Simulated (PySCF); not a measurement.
Gas-phase reaction: ZrCl₃OH + HOCl = ZrCl₂(OH)₂ + Cl₂

Computed with PySCF and rigid-rotor harmonic-oscillator thermochemistry at 1 bar. † marks an energy on the PBE0/def2-TZVP geometry and frequencies. All species are closed-shell singlets. B3LYP is the form with VWN-RPA correlation. Zr: scalar-relativistic def2 core potential, no spin-orbit coupling. ZrCl₃OH, ZrCl₂(OH)₂: computed as isolated molecules; such fragments, hydroxides, amides, oligomers or adducts are transient or little studied in the gas.

PBE0/def2-SVP† gives ΔH°(298 K) = -45 kJ.

Problem. What do M06-2X/def2-TZVP†, PBE0/def2-QZVP†, B3LYP/def2-TZVP† give?

Solution. M06-2X/def2-TZVP†: -52 kJ; PBE0/def2-QZVP†: -49 kJ; B3LYP/def2-TZVP†: -52 kJ. For scale, ΔH°(298 K) is -45 kJ at this level, -53 kJ at ωB97M-V/def2-TZVP†, and runs from -53 to -25 kJ over the 18 levels computed.
